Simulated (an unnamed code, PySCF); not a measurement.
Si(OMe)(SiH3) (CH6OSi2), SMILES CO[Si][SiH3] (connectivity only; charge and spin as stated), neutral, multiplicity 1.

Coordinates come from a B3LYP-D3(BJ)/def2-SVP optimisation. The structure was generated by enumeration; whether it is a known compound was not checked. Other conformers were not sampled.

Vertical ionisation energy (IE) and electron affinity (EA) in eV. Rows of orbital energies are one-electron estimates. Where ΔSCF, EOM or ADC give a negative EA the extra electron is unbound and the value depends on the basis.

| level | IE | EA |
|---|---|---|
| −ε(HOMO), −ε(LUMO), B3LYP/def2-TZVP (PySCF) | 5.85 | 2.58 |
| −ε(HOMO), −ε(LUMO), PBE/def2-TZVP (PySCF) | (withheld) | (withheld) |
| ΔSCF, PBE0/def2-SVPD (unnamed code), final states of multiplicity 2 and 2 | 7.98 | 0.73 |
| ΔSCF, PBE/def2-SVPD (unnamed code), final states of multiplicity 2 and 2 | 7.88 | 0.68 |

Task: Fill in the missing entries. (Estimate from the structure and the level; the computed values follow.)

Result: 
- −ε(HOMO), −ε(LUMO), PBE/def2-TZVP (PySCF), IE: 5.04
- −ε(HOMO), −ε(LUMO), PBE/def2-TZVP (PySCF), EA: 3.22

Task: What vertical singlet–triplet gap does ΔSCF give with PBE0/def2-SVPD (unnamed code) and with PBE/def2-SVPD (unnamed code)? (Estimate from the structure and the level; the computed values follow.)

Result: 1.34 and 1.39 eV (triplet above singlet where positive).
